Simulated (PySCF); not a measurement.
Gas-phase reaction: H₂CSiH₂ + 4 C₄H₆ (butadiene) ⇌ ethylsilane + 5 C₃H₄ (allene)

Computed with PySCF and rigid-rotor harmonic-oscillator thermochemistry at 1 bar. † marks an energy on the PBE0/def2-TZVP geometry and frequencies; other levels use their own. 6-31G* has spherical d functions here. All species are closed-shell singlets. H₂CSiH₂: computed as isolated molecules; such fragments, hydroxides, amides, oligomers or adducts are transient or little studied in the gas.

HF/6-31G* gives ΔH°(298 K) = 247 kJ.

Q: What do PBE/def2-SVP, M06-2X/def2-TZVP†, r2SCAN/def2-TZVP† give?

A: PBE/def2-SVP: 251 kJ; M06-2X/def2-TZVP†: 228 kJ; r2SCAN/def2-TZVP†: 238 kJ. For scale, ΔH°(298 K) is 247 kJ at this level, 231 kJ at ωB97M-V/def2-TZVP†, and runs from 198 to 305 kJ over the 20 levels computed († marks an energy on the PBE0/def2-TZVP geometry).
